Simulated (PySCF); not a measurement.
Gas-phase reaction: AgCl + 2 H ⇌ AgH + HCl

Method: PySCF energies plus ideal-gas RRHO corrections (1 bar). † marks an energy on the PBE0/def2-TZVP geometry and frequencies. CCSD(T) freezes the core. Open shells (unrestricted): H (multiplicity 2); the rest are closed-shell singlets. B3LYP is the form with VWN-RPA correlation. Ag: scalar-relativistic def2 core potential, no spin-orbit coupling. CCSD(T) isn't extrapolated to the basis-set limit; its ΔH°(298 K) is -332.4 kJ in def2-SVP and -354.5 kJ in def2-TZVPP. The harmonic model lacks anharmonicity and excited electronic states, which grow with temperature; levels with a mode under 35 cm⁻¹ are left out. Warning, large T1 diagnostic: AgH (CCSD(T)/def2-TZVPP†).

ΔH° and ΔS° at 298 K: B3LYP/def2-TZVP† -361 kJ, -84 J/K; BLYP/def2-TZVP† -368 kJ, -84 J/K; CCSD(T)/def2-TZVPP† -355 kJ, -84 J/K; HF/def2-TZVP† -203 kJ, -84 J/K; M06-2X/def2-TZVP† -319 kJ, -84 J/K.

### Question
With the heat capacities included, give log10 K (1 bar) at 500, 600, 1000, 1200, 1800 K from B3LYP/def2-TZVP†, BLYP/def2-TZVP†, CCSD(T)/def2-TZVPP†, HF/def2-TZVP†, M06-2X/def2-TZVP†.

### Answer
```tsv
T (K)	B3LYP/def2-TZVP†	BLYP/def2-TZVP†	CCSD(T)/def2-TZVPP†	HF/def2-TZVP†	M06-2X/def2-TZVP†
500	33.2	33.9	32.5	16.7	28.8
600	26.9	27.4	26.3	13.0	23.2
1000	14.0	14.3	13.6	5.7	11.8
1200	10.7	11.0	10.4	3.8	8.9
1800	5.2	5.4	5.0	0.6	4.0
```
